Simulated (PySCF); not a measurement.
Gas-phase reaction: 2 SiHCl₃ ⇌ 2 SiH + 3 Cl₂

Method: PySCF energies plus ideal-gas RRHO corrections (1 bar). The comparison is the NASA 1993 polynomial table, which mixes measured and estimated data. † marks an energy on the PBE0/def2-TZVP geometry and frequencies; other levels use their own. CCSD(T) freezes the core. 6-31G* has spherical d functions here. Open shells (unrestricted): SiH (multiplicity 2); the rest are closed-shell singlets. Spin-orbit splitting is ignored; it lowers the true energy and changes the entropy of SiH. B3LYP is the form with VWN-RPA correlation. CCSD(T) isn't extrapolated to the basis-set limit. The table's entry may be an old estimate for SiHCl₃, SiH (not checked at source). Warning, large T1 diagnostic: SiH (CCSD(T)/def2-TZVPP†).

CCSD(T)/def2-TZVPP† gives ΔH°(298 K) = 1704.4 kJ.

Question: What does B3LYP/6-31G* give, and where does the table lie?

Answer: B3LYP/6-31G*: 1630.0 kJ. Table: 1745.8 kJ.
